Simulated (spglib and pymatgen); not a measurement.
Space group Amm2 (No. 38); a = 8.687 Å, b = 5.375 Å, c = 9.144 Å, α = β = γ = 90.00°

| atom | site | symmetry | x | y | z |
|---|---|---|---|---|---|
| Ho | 4c | .m. | 0.3044 | 0.0000 | 0.3339 |
| Ho | 4c | .m. | 0.1760 | 0.0000 | 0.6684 |
| Al | 4c | .m. | 0.2345 | 0.0000 | 0.9949 |
| Al | 4e | m.. | 0.5000 | 0.2531 | 0.0869 |
| Fe | 2b | mm2 | 0.5000 | 0.5000 | 0.3328 |
| Fe | 4d | m.. | 0.0000 | 0.2310 | 0.4119 |
| Fe | 2a | mm2 | 0.0000 | 0.0000 | 0.1737 |

Q: Which lines does a powder of this crystal give with neutron radiation (λ = 1.5401 Å)?

A: Simulated powder pattern, neutron, λ = 1.5401 Å (kinematic, ideal powder, no thermal factors, coherent scattering alone; the 30 strongest lines at most, above 1 %, up to 2θ = 90°):

```tsv
2θ (°)	d (Å)	I/Imax (%)	hkl
10.17	8.687	30	(100)
33.30	2.688	15	(020)
36.55	2.456	92	(311)
36.69	2.446	26	(302)
38.82	2.317	23	(022)
39.38	2.285	26	(220)
39.79	2.263	93	(213)
40.24	2.239	100	(122)
40.77	2.211	48	(104)
41.53	2.172	24	(400)
44.26	2.044	16	(222)
61.64	1.503	30	(331)
62.13	1.492	18	(324)
62.43	1.486	30	(315)
63.89	1.455	45	(233)
64.26	1.448	18	(600)
67.28	1.390	68	(522)
67.66	1.383	34	(504)
69.93	1.344	28	(040)
71.03	1.326	56	(026)
77.68	1.228	26	(622)
78.03	1.223	13	(604)
81.66	1.178	13	(342)
82.27	1.171	25	(335)
82.97	1.163	25	(317)
84.23	1.148	31	(144)
84.73	1.143	15	(440)
85.62	1.133	16	(108)
85.77	1.132	31	(426)
89.48	1.094	16	(722)
```

Structure: Materials Project mp-1224022, relaxed with DFT. By spglib and pymatgen, symprec 0.01 Å.
